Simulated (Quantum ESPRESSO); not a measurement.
## Input and output of a self-consistent single point for TiPt3 (Pm-3m, 4 atoms in the cell) (Quantum ESPRESSO)

Method of the run: PBE, SSSP 1.1.2 efficiency (PBE) pseudopotentials (plane waves; Quantum ESPRESSO 7.5).

Input:

```fortran
&control
    calculation = 'scf'
    prefix = 'TiPt3'
    outdir = './tmp/'
    pseudo_dir = './'
    tprnfor = .true.
    tstress = .true.
/
&system
    ibrav = 1
    celldm(1) = 7.3206175931
    nat = 4
    ntyp = 2
    ecutwfc = 50
    ecutrho = 400
    occupations = 'smearing'
    smearing = 'gaussian'
    degauss = 0.019992
/
&electrons
    conv_thr = 1.0d-10
    mixing_beta = 0.4
/
ATOMIC_SPECIES
Ti    47.8670  ti_pbe_v1.4.uspp.F.UPF
Pt   195.0840  pt_pbe_v1.4.uspp.F.UPF
ATOMIC_POSITIONS crystal
Ti    0.0000000000    0.0000000000    0.0000000000
Pt    0.5000000000    0.5000000000    0.0000000000
Pt    0.0000000000    0.5000000000    0.5000000000
Pt    0.5000000000    0.0000000000    0.5000000000
K_POINTS automatic
7 7 7  0 0 0
```

Output (repeated stretches shortened):

```
     G-vector sticks info
     --------------------
     sticks:   dense  smooth     PW     G-vecs:    dense   smooth      PW
     Sum        1701     853    249                52923    18805    2969

     bravais-lattice index     =            1
     lattice parameter (alat)  =       7.3206  a.u.
     unit-cell volume          =     392.3225 (a.u.)^3
     number of atoms/cell      =            4
     number of atomic types    =            2
     number of electrons       =        60.00
     number of Kohn-Sham states=           36
     kinetic-energy cutoff     =      50.0000  Ry
     charge density cutoff     =     400.0000  Ry
     scf convergence threshold =      1.0E-10
     mixing beta               =       0.4000
     number of iterations used =            8  plain     mixing
     Exchange-correlation=  SLA  PW   PBX  PBC
                           (   1   4   3   4   0   0   0)

     crystal axes: (cart. coord. in units of alat)
               a(1) = (   1.000000   0.000000   0.000000 )
               a(2) = (   0.000000   1.000000   0.000000 )
               a(3) = (   0.000000   0.000000   1.000000 )

     reciprocal axes: (cart. coord. in units 2 pi/alat)
               b(1) = (  1.000000  0.000000  0.000000 )
               b(2) = (  0.000000  1.000000  0.000000 )
               b(3) = (  0.000000  0.000000  1.000000 )

     ./ti_pbe_v1.4.uspp.F.UPF
     Pseudo is Ultrasoft + core correction, Zval = 12.0
     Using radial grid of  851 points,  6 beta functions with:
     Q(r) pseudized with  6 coefficients,  rinner =    1.000   1.000   1.000
                                                       1.000   1.000

     ./pt_pbe_v1.4.uspp.F.UPF
     Pseudo is Ultrasoft + core correction, Zval = 16.0
     Using radial grid of  985 points,  6 beta functions with:
     Q(r) pseudized with  8 coefficients,  rinner =    1.300   1.300   1.300
                                                       1.300   1.300

     atomic species   valence    mass     pseudopotential
     Ti               12.00    47.86700     Ti( 1.00)
     Pt               16.00   195.08400     Pt( 1.00)

     48 Sym. Ops., with inversion, found

   Cartesian axes

     site n.     atom                  positions (alat units)
         1        Ti     tau(   1) = (   0.0000000   0.0000000   0.0000000  )
         2        Pt     tau(   2) = (   0.5000000   0.5000000   0.0000000  )
         3        Pt     tau(   3) = (   0.0000000   0.5000000   0.5000000  )
         4        Pt     tau(   4) = (   0.5000000   0.0000000   0.5000000  )

     number of k points=    20  Gaussian smearing, width (Ry)=  0.0200
                       cart. coord. in units 2pi/alat
        k(    1) = (   0.0000000   0.0000000   0.0000000), wk =   0.0058309
        k(    2) = (   0.0000000   0.0000000   0.1428571), wk =   0.0349854
        k(    3) = (   0.0000000   0.0000000   0.2857143), wk =   0.0349854
   [... 17 lines left out ...]

     Dense  grid:    52923 G-vectors     FFT dimensions: (  48,  48,  48)

     Smooth grid:    18805 G-vectors     FFT dimensions: (  36,  36,  36)

     Initial potential from superposition of free atoms

     starting charge      57.4999, renormalised to      60.0000

     negative rho (up, down):  5.877E-01 0.000E+00

     Self-consistent Calculation

     iteration #  1     ecut=    50.00 Ry     beta= 0.40
     Davidson diagonalization with overlap
     ethr =  1.00E-02,  avg # of iterations =  2.0

     negative rho (up, down):  5.362E-01 0.000E+00

     total energy              =    -738.24470651 Ry
     estimated scf accuracy    <      27.79593098 Ry

     iteration #  2     ecut=    50.00 Ry     beta= 0.40
     Davidson diagonalization with overlap
     ethr =  1.00E-02,  avg # of iterations =  5.7

     negative rho (up, down):  5.474E-01 0.000E+00

     total energy              =    -752.37400320 Ry
     estimated scf accuracy    <      18.56723659 Ry

     iteration #  3     ecut=    50.00 Ry     beta= 0.40
     Davidson diagonalization with overlap
     ethr =  1.00E-02,  avg # of iterations =  2.1

     negative rho (up, down):  5.458E-01 0.000E+00

     total energy              =    -751.73532343 Ry
     estimated scf accuracy    <       5.30433663 Ry

   [... 20 blocks of this kind left out ...]

     iteration # 24     ecut=    50.00 Ry     beta= 0.40
     Davidson diagonalization with overlap
     ethr =  5.79E-12,  avg # of iterations =  3.5

     negative rho (up, down):  5.395E-01 0.000E+00

     total energy              =    -751.58261326 Ry
     estimated scf accuracy    <          1.6E-09 Ry

     iteration # 25     ecut=    50.00 Ry     beta= 0.40
     Davidson diagonalization with overlap
     ethr =  2.70E-12,  avg # of iterations =  2.1

     negative rho (up, down):  5.395E-01 0.000E+00

     End of self-consistent calculation

          k = 0.0000 0.0000 0.0000 (  2325 PWs)   bands (ev):

   -35.6133 -31.1422 -31.1422 -31.1422 -30.9351 -30.9351 -30.9351 -30.7736
   -30.7736 -30.7736 -11.8473 -11.8473 -11.8473  12.0702  14.8454  15.2377
    15.2377  15.5353  15.5353  15.5353  18.7579  18.7579  18.7579  20.7447
    20.7447  21.9526  22.5309  22.5309  22.5309  23.9483  23.9483  24.0665
    24.0665  24.0665  24.6074  24.6074

          k = 0.0000 0.0000 0.1429 (  2337 PWs)   bands (ev):

   -35.6138 -31.1320 -31.1320 -31.1249 -30.9380 -30.9380 -30.9359 -30.7918
   -30.7810 -30.7810 -11.8539 -11.8485 -11.8485  12.3467  15.0202  15.3387
    15.4678  15.6356  15.7080  15.7080  18.5899  18.8399  18.8399  20.5041
    20.7782  21.4759  21.4759  21.6950  22.5317  22.7333  23.6710  23.6710
    23.8184  23.9317  24.6002  25.8936

   [... 18 blocks of this kind left out ...]

     the Fermi energy is    22.4501 ev

!    total energy              =    -751.58261326 Ry
     estimated scf accuracy    <          3.7E-11 Ry
     smearing contrib. (-TS)   =      -0.00474274 Ry
     internal energy E=F+TS    =    -751.57787053 Ry

     The total energy is F=E-TS. E is the sum of the following terms:
     one-electron contribution =     -89.87906546 Ry
     hartree contribution      =      94.70789805 Ry
     xc contribution           =    -189.04566763 Ry
     ewald contribution        =    -567.36103549 Ry

     convergence has been achieved in  25 iterations

     negative rho (up, down):  5.395E-01 0.000E+00

     Forces acting on atoms (cartesian axes, Ry/au):

     atom    1 type  1   force =     0.00000000    0.00000000    0.00000000
   [... zero for the other atoms too ...]

     Total force =     0.000000     Total SCF correction =     0.000000

     negative rho (up, down):  5.395E-01 0.000E+00
          total   stress  (Ry/bohr**3)                   (kbar)     P=      148.97
   0.00101266   0.00000000   0.00000000          148.97        0.00        0.00
   0.00000000   0.00101266   0.00000000            0.00      148.97        0.00
   0.00000000   0.00000000   0.00101266            0.00        0.00      148.97

   JOB DONE.
```

The run converged in 25 iterations.

The starting cell comes from a database of computed structures (which also holds hypothetical and non-ambient phases and stackings), without a prior relaxation at this level. Its lattice was rescaled by a random factor within 2.5 % of one. Spin polarisation is off. With a pressure of about 15 GPa the cell is away from its equilibrium volume at this level.

Cost on one core of a shared machine: roughly 80 s.
